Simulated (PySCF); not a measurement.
Gas-phase reaction: BF(OH)2 + BF3.H2O → 2 H2O + B2O + 2 F2

Method: PySCF energies plus ideal-gas RRHO corrections (1 bar). † marks an energy on the PBE0/def2-TZVP geometry and frequencies; other levels use their own. CCSD(T) freezes the core. 6-31G* has spherical d functions here. All species are closed-shell singlets. B3LYP is the form with VWN-RPA correlation. Adducts (BF3.H2O) have no counterpoise correction, and HF, PBE, BLYP, B3LYP and PBE0 lack dispersion. BF(OH)2, BF3.H2O: computed as isolated molecules; such fragments, hydroxides, amides, oligomers or adducts are transient or little studied in the gas. CCSD(T) isn't extrapolated to the basis-set limit. Strong static correlation: B2O.

B3LYP/def2-TZVP† gives ΔH°(298 K) = 2136 kJ.

What do CCSD(T)/def2-SVP†, B3LYP/6-31G*, PBE/def2-SVP give?

CCSD(T)/def2-SVP†: 2185 kJ; B3LYP/6-31G*: 2170 kJ; PBE/def2-SVP: 2206 kJ. For scale, ΔH°(298 K) is 2136 kJ at this level, 2160 kJ at ωB97M-V/def2-TZVP†, and runs from 1897 to 2305 kJ over the 19 levels computed.
